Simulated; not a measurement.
composition SiGe3, cell Si16Ge48, held well above this temperature first, at a temperature that wasn't checked against the liquidus, so perhaps supercooled [in the run: it was liquid; mean temperature 1591 K (target 1690 K); density 4.38 g/cm³; one k-point, which a denser mesh shifts by 0.0 GPa in pressure and 0.07 eV/Å in forces]. The atoms began on random sites, so units and networks may differ from a laboratory melt's. Bonds are counted up to Ge-Ge 3.74 Å, Ge-Si 3.50 Å, Si-Si 3.30 Å.

What distribution of Ge-Si-Ge angles does PBE give?

mean 99°, standard deviation 33°.
```
angle (°) | p (1/°)
      1.5 |  0.0000
      4.5 |  0.0000
      7.5 |  0.0000
     10.5 |  0.0000
     13.5 |  0.0000
     16.5 |  0.0000
     19.5 |  0.0000
     22.5 |  0.0000
     25.5 |  0.0000
     28.5 |  0.0000
     31.5 |  0.0000
     34.5 |  0.0000
     37.5 |  0.0000
     40.5 | # 0.0003
     43.5 | ##### 0.0020
     46.5 | ########### 0.0042
     49.5 | ################### 0.0070
     52.5 | ########################### 0.0099
     55.5 | ############################## 0.0112
     58.5 | ############################# 0.0108
     61.5 | ############################# 0.0108
     64.5 | ############################ 0.0103
     67.5 | ######################### 0.0095
     70.5 | ########################## 0.0098
     73.5 | ########################## 0.0099
     76.5 | ########################## 0.0098
     79.5 | ########################## 0.0097
     82.5 | ########################### 0.0100
     85.5 | ########################### 0.0101
     88.5 | ############################ 0.0106
     91.5 | ########################### 0.0103
     94.5 | ########################### 0.0100
     97.5 | ############################# 0.0107
    100.5 | ########################## 0.0097
    103.5 | ############################ 0.0104
    106.5 | ########################## 0.0096
    109.5 | ######################### 0.0092
    112.5 | ######################## 0.0089
    115.5 | ####################### 0.0085
    118.5 | ####################### 0.0084
    121.5 | ###################### 0.0084
    124.5 | #################### 0.0074
    127.5 | ###################### 0.0083
    130.5 | ################## 0.0068
    133.5 | ################## 0.0066
    136.5 | ################### 0.0069
    139.5 | ############### 0.0056
    142.5 | ############### 0.0055
    145.5 | ############### 0.0057
    148.5 | ############## 0.0053
    151.5 | ############# 0.0047
    154.5 | ############ 0.0043
    157.5 | ########## 0.0039
    160.5 | ######## 0.0029
    163.5 | ####### 0.0027
    166.5 | ###### 0.0023
    169.5 | ##### 0.0019
    172.5 | #### 0.0013
    175.5 | ## 0.0009
    178.5 | # 0.0003
```
